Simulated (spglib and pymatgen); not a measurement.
ErTlSe2 structure problem

A powder of ErTlSe₂ is trigonal.

Simulated powder pattern, Cu Kα1, λ = 1.54056 Å (kinematic, ideal powder, no thermal factors, no anomalous dispersion; the 18 strongest lines at most, above 1 %, up to 2θ = 90°):

```tsv
2θ (°)	I/Imax (%)
22.98	13
26.05	22
29.31	100
31.56	3.9
39.99	38
43.81	36
46.62	8.9
46.96	6.3
50.04	10
53.59	19
60.80	11
61.63	5.7
66.16	14
69.95	4.3
71.62	16
77.91	11
80.50	6.2
89.58	6.0
```

Problem. Assign Miller indices and find the cell.

Solution. Centring R, a = b = 4.130 Å, c = 23.201 Å, α = β = 90.00°, γ = 120.00°. Lines: 22.98° (0006), 26.05° (0 1 -1 2), 29.31° (1 0 -1 4), 31.56° (0 1 -1 5), 39.99° (0 1 -1 8), 43.81° (1 1 -2 0), 46.62° (1 0 -1 10), 46.96° (0 0 0 12), 50.04° (1 1 -2 6), 53.59° (0 2 -2 4), 60.80° (2 0 -2 8), 61.63° (0 1 -1 14), 66.16° (1 1 -2 12), 69.95° (1 0 -1 16), 71.62° (2 1 -3 4), 77.91° (1 2 -3 8), 80.50° (3 0 -3 0), 89.58° (1 1 -2 18). The structure behind the pattern has space group R-3m, hexagonal axes (No. 166); the lines alone need not fix it.

Structure: Materials Project mp-570117, relaxed with DFT. By spglib and pymatgen, symprec 0.01 Å.
